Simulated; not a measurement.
# Boron (R-3m, 12 atoms a cell): converging the G0W0 gap, part 2 of 2

How do accuracy and time trade against each other in G0W0 on Boron (R-3m, 12 atoms a cell)?

G0W0 on LDA, plane waves, PAW. Known limits of the many-body steps: not at the basis limit.

So far. Step 4 (564 empty bands, screening to 200 eV): Against the run with 4×4×4 mesh, 262 empty bands, screening to 120 eV, the gap moves by +0.06 eV.

**5. Changing the frequency model: 4×4×4 mesh, 564 empty bands, screening to 200 eV, plasmon pole**

A plasmon pole stands in for the full frequency dependence of the screening; this run shows what that costs in accuracy.

input.yaml reads:

```yaml
crystal:
  lattice:
    - [2.45895, 1.4196754444, 4.1935]
    - [-2.45895, 1.4196754444, 4.1935]
    - [0.0, -2.8393508888, 4.1935]
  atoms:
    - { symbol: B, position: [0.01019, 0.65361, 0.01019] }
    - { symbol: B, position: [0.01019, 0.01019, 0.65361] }
    - { symbol: B, position: [0.65361, 0.01019, 0.01019] }
    - { symbol: B, position: [0.98981, 0.34639, 0.98981] }
    - { symbol: B, position: [0.34639, 0.98981, 0.98981] }
    - { symbol: B, position: [0.98981, 0.98981, 0.34639] }
    - { symbol: B, position: [0.22118, 0.6306, 0.22118] }
    - { symbol: B, position: [0.22118, 0.22118, 0.6306] }
    - { symbol: B, position: [0.6306, 0.22118, 0.22118] }
    - { symbol: B, position: [0.77882, 0.3694, 0.77882] }
    - { symbol: B, position: [0.3694, 0.77882, 0.77882] }
    - { symbol: B, position: [0.77882, 0.77882, 0.3694] }
kpoints:
  mp_grid: { grid: [4, 4, 4] }
hamiltonian:
  xc: lda
scf:
  occupations: { method: fixed }
gw:
  n_empty_bands: 564
  ecut_chi: 200.0
  qp_bands: [v4, c4]
  qp_kpoints: band_edges
  screening: { model: godby_needs }
```

On the command line:

```bash
dft run input.yaml --threads 3 --pin off --max-ram 64512MiB --backend cuda --events-out ev --progress --plain --runs-dir out --devices 1 --max-vram 24GiB  # rebuilt from the run's record
```

Numbers of over 12 decimals in the logs are rounded to 6 here.

The log of the run:

```text
GPUs: using 1 of 1 available (devices: 1).
[...]
GPU FFT provider: cuFFT
GPU libraries: cuBLAS 13.8.2, cuFFT 12.4.0, cuSOLVER 12.3.4
Crystal: 12 atoms, lattice volume = 87.835 Å³
Basis set: ecut = 420 eV, 1731 PW (Γ)
Bands: 30, of which v1, the nominal top of the filled ones, is band 18 counted from 1 (17 counted from 0)
Symmetry: 12 space group operations
[...]
k-points: 13 of 64
[...]
0    22     13.4095    -8.2713    -5.1434   -14.0327  0.7959    14.0294    14.0275  root
[...]
12    19     11.3281    -7.9198    -4.4341   -12.8423  0.8016    11.8176    11.8166  root
    12    20     11.4827    -8.5331    -4.4159   -13.4479  0.8014    11.9828    11.9816  root
    12    21     11.4827    -8.5331    -4.4159   -13.4479  0.8014    11.9828    11.9816  root
    12    22     13.5849    -7.3755    -5.9799   -13.9338  0.7809    14.1656    14.1633  root
[key lines of the parts left out:]
SCF converged after 6 iterations
Free energy (F): -1797.135496 eV
Fermi energy:    8.727306 eV
```

It took 45 s on 1 × NVIDIA H100 80GB HBM3 (shared by 3 runs) with 3 threads of AMD EPYC 7R13 (Zen 3), shared host; peak memory 4.5 GiB; 1.7 min of CPU time.

Numbers from this step:

* bands summed: 582
* plasmon-pole fit frequency: 23.77 eV
* RPA ε∞ on this mesh (eigenvalues): 7.469, 10.25, 10.25
* plane waves in the screening matrix: 549
* G0W0 gap on the mesh: 1.904 eV
* k of the valence top: -0.5, -0.5, -0.5
* k of the conduction bottom: 0, 0, 0
* starting gap on the mesh: 1.442 eV
* least direct G0W0 gap on the computed points: 2.281 eV

Against the run with 4×4×4 mesh, 564 empty bands, screening to 200 eV, the gap moves by −0.03 eV.

**6. Changing the files and raising the bands: 4×4×4 mesh, 836 empty bands, screening to 260 eV, hard PAW files**

Other atomic data (hard PAW) test the pseudisation: the cutoff goes from 420 to 710 eV, with the same valence electrons. Bands and screening cutoff change too, so the step is no clean test of the files.

Edit input.yaml of step 5 so:

```diff
@@ -22,2 +22,3 @@
   xc: lda
+  pseudopotentials: { kind: paw, source: dft }
 scf:
@@ -25,6 +26,6 @@
 gw:
-  n_empty_bands: 564
-  ecut_chi: 200.0
+  n_empty_bands: 836
+  ecut_chi: 260.0
   qp_bands: [v4, c4]
   qp_kpoints: band_edges
-  screening: { model: godby_needs }
+  screening: { model: contour_deformation }
```

The log of the run:

```text
GPUs: using 1 of 1 available (devices: 1).
[...]
GPU FFT provider: cuFFT
GPU libraries: cuBLAS 13.8.2, cuFFT 12.4.0, cuSOLVER 12.3.4
Crystal: 12 atoms, lattice volume = 87.835 Å³
Basis set: ecut = 710 eV, 3787 PW (Γ)
Bands: 30, of which v1, the nominal top of the filled ones, is band 18 counted from 1 (17 counted from 0)
Symmetry: 12 space group operations
[...]
k-points: 13 of 64
[...]
0    22     13.3941    -8.2640    -5.3151   -14.0206  0.7718    13.8360    13.8356  root
[...]
12    19     11.3127    -7.9179    -4.5422   -12.8373  0.7915    11.6912    11.6899  root
    12    20     11.4670    -8.5265    -4.5386   -13.4394  0.7898    11.8426    11.8413  root
    12    21     11.4670    -8.5265    -4.5386   -13.4394  0.7898    11.8426    11.8413  root
    12    22     13.5709    -7.3573    -6.1363   -13.9128  0.7499    13.9931    13.9900  root
[key lines of the parts left out:]
SCF converged after 8 iterations
Free energy (F): -1796.949921 eV
Fermi energy:    8.709612 eV
```

It took 39 s on 1 × NVIDIA H100 80GB HBM3 (shared by 3 runs) with 3 threads; peak memory 3.4 GiB.

This step gave:

| Item | Value |
| --- | --- |
| bands summed | 854 |
| RPA ε∞ on this mesh (eigenvalues) | 7.465, 10.25, 10.25 |
| plane waves in the screening matrix | 863 |
| G0W0 gap on the mesh | 1.954 eV |
| k of the valence top | -0.5, -0.5, -0.5 |
| k of the conduction bottom | 0, 0, 0 |
| starting gap on the mesh | 1.444 eV |
| least direct G0W0 gap on the computed points | 2.326 eV |

Against the run with 4×4×4 mesh, 564 empty bands, screening to 200 eV, the gap moves by +0.02 eV.

**7. The runs together**

Times are wall times on 1 × NVIDIA H100 80GB HBM3 (shared by 3 runs) with 3 threads of AMD EPYC 7R13 (Zen 3), shared host, good to a factor of about two.

| mesh | files | frequency | bands summed | cutoff (eV) | start (eV) | G0W0 (eV) | time | host memory (GiB) |
| --- | --- | --- | --- | --- | --- | --- | --- | --- |
| 4×4×4 | default PAW | contour deformation | 110 | 60 | 1.442 | 1.718 | 4 s | 1.1 |
| 4×4×4 | default PAW | contour deformation | 280 | 120 | 1.442 | 1.868 | 6.3 s | 1.3 |
| 4×4×4 | default PAW | contour deformation | 582 | 200 | 1.442 | 1.932 | 19 s | 2.0 |
| 4×4×4 | default PAW | plasmon pole | 582 | 200 | 1.442 | 1.904 | 45 s | 4.5 |
| 4×4×4 | hard PAW | contour deformation | 854 | 260 | 1.444 | 1.954 | 39 s | 3.4 |

How the two edges are built up, in eV (the quasiparticle level is the starting level plus Σx plus Σc less Vxc):

| run | edge | start | Σx | Σc | Vxc | Z | QP |
| --- | --- | --- | --- | --- | --- | --- | --- |
| 110 bands | valence top | 8.73 | -15.38 | 1.32 | -14.57 | 0.80 | 9.23 |
| 110 bands | conduction bottom | 10.17 | -8.19 | -3.27 | -12.24 | 0.81 | 10.95 |
| 280 bands | valence top | 8.73 | -15.38 | 0.78 | -14.57 | 0.79 | 8.70 |
| 280 bands | conduction bottom | 10.17 | -8.19 | -3.66 | -12.24 | 0.81 | 10.56 |
| 582 bands | valence top | 8.73 | -15.38 | 0.57 | -14.57 | 0.79 | 8.49 |
| 582 bands | conduction bottom | 10.17 | -8.19 | -3.80 | -12.24 | 0.80 | 10.42 |

**8. What came out**

```yaml
110_bands_60_ev: 1.718 eV
280_bands_120_ev: 1.868 eV
582_bands_200_ev: 1.932 eV
estimated_limit_in_bands_and_cutoff: 1.99 eV
mesh_and_start: 4×4×4, LDA
```

A line in one over the bands through the two highest rungs gives 1.99 eV, +0.06 eV from the top rung; the pair below gives 1.96 eV, in fair agreement. The rungs stand 0.27 eV (110 bands), 0.12 eV (280 bands) and 0.06 eV (582 bands) from it. From 110 to 582 bands the gap moves by +0.21 eV while the time grows 4.9-fold. Σc changes by −0.75 eV at the valence top and −0.53 eV at the conduction bottom, so the levels themselves move more than the gap between them. The plasmon-pole model gives −0.03 eV against contour deformation, 6 % of the correction, and saved no time in this program. With hard PAW files and 854 bands the gap is 1.95 eV; the line for the default PAW files gives 1.95 eV at that count, a difference of +0.002 eV that holds the line's own error too. The cheapest rung within 0.1 eV of this estimate is that with 582 bands (19 s).

[Paths, hosts, dates, memory and timing lines, banners, echoed tables and standing remarks are left out of the program output.]

[Logs are printed without paths, hosts, clocks, repeated set-up lines and the standing remarks that a program may print on its own settings, such as how far it seeks lower states.]

[Runs of the session that timed out or met a known fault of the program may be left out.]

[Cells called generated may have been cut or substituted from an entry of the Crystallography Open Database or the Materials Project.]

[Hosts, paths, dates, database ids (printed as entryN), source tags and the programs' standing remarks are cut or masked in the printed files.]
